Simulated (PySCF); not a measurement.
Gas-phase reaction: 3 TiCl2(OH)2 → 2 TiCl3OH + Ti(OH)4

Method: PySCF energies (xtb for GFN2) plus ideal-gas RRHO corrections (1 bar). † marks an energy on the PBE0/def2-TZVP geometry and frequencies; other levels use their own. MP2 and CCSD(T) freeze the core. All species are closed-shell singlets. TiCl2(OH)2, TiCl3OH, Ti(OH)4: computed as isolated molecules; such fragments, hydroxides, amides, oligomers or adducts are transient or little studied in the gas. MP2 isn't extrapolated to the basis-set limit; its ΔH°(298 K) is 32.1 kJ in def2-SVP and 19.9 kJ in def2-TZVPP. CCSD(T) isn't extrapolated to the basis-set limit. The harmonic model lacks anharmonicity and excited electronic states, which grow with temperature; levels with a mode under 35 cm⁻¹ are left out. Soft modes under 120 cm⁻¹ make the harmonic entropy rough for TiCl2(OH)2, TiCl3OH. Warning, large T1 diagnostic: Ti(OH)4, TiCl2(OH)2, TiCl3OH (CCSD(T)/def2-SVP†). Warning, point group unlike the PBE0 one: TiCl2(OH)2, TiCl3OH (GFN2-xTB).

| level | ΔE electronic, kJ | ΔH°(298 K), kJ | ΔS°(298 K), J/K | ΔG°(2500 K), kJ |
|---|---|---|---|---|
| BLYP/def2-TZVP† | 22 | 23 | -7 | 41 |
| CCSD(T)/def2-SVP† | 33 | 33 | -7 | 52 |
| GFN2-xTB | 76 | 73 | 16 | 26 |
| HF/def2-TZVP† | 38 | 38 | -7 | 57 |
| M06-2X/def2-TZVP† | 29 | 30 | -7 | 48 |
| MP2/def2-SVP† | 32 | 32 | -7 | 51 |
| MP2/def2-TZVPP† | 19 | 20 | -7 | 38 |
| PBE/def2-SVP | 32 | 33 | -18 | 80 |
| PBE/def2-TZVP† | 23 | 23 | -7 | 42 |
| PBE0/def2-QZVP† | 26 | 27 | -7 | 45 |
| LDA/def2-TZVP† | 24 | 24 | -7 | 43 |
ΔH° is lowest at MP2/def2-TZVPP† and highest at GFN2-xTB. No reference value is set beside these.
